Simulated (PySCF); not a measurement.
C3H9Al, SMILES C[CH](C)[AlH2].

Coordinates come from a PBE0-D3(BJ)/def2-SVP optimisation.

Two levels are set side by side: PBE/def2-TZVP (PySCF) and CAM-B3LYP/def2-TZVP (PySCF). Same geometry, gas phase. Differences are taken from unrounded values.

```
quantity                     CAM-B3LYP
---------------------------  ---------
orbital gap (eV)                  8.04
highest occupied level (eV)      -8.52
lowest empty level (eV)          -0.48
dipole moment (D)                 0.65
mean polarisability (bohr³)       65.0
```

### Question
What does PBE give, and how far is it from CAM-B3LYP? (An estimate is asked for; the answer gives what the named calculation found.)

### Answer

```json
[
 {"quantity": "orbital gap (eV)", "PBE": "3.82", "PBE minus CAM-B3LYP": "-4.22"},
 {"quantity": "highest occupied level (eV)", "PBE": "-5.97", "PBE minus CAM-B3LYP": "2.55"},
 {"quantity": "lowest empty level (eV)", "PBE": "-2.15", "PBE minus CAM-B3LYP": "-1.67"},
 {"quantity": "dipole moment (D)", "PBE": "0.74", "PBE minus CAM-B3LYP": "0.08"},
 {"quantity": "mean polarisability (bohr³)", "PBE": "68.4", "PBE minus CAM-B3LYP": "3.4"}
]
```

Without exact exchange PBE keeps part of each electron's self-repulsion, which lifts occupied levels and narrows the gap. PBE's more diffuse valence density responds more strongly to a field. Differences between two approximate levels are no errors against the true value.

Rough cost on one machine, each run with all the roots and properties that it gave: CAM-B3LYP against PBE within a factor of 2.
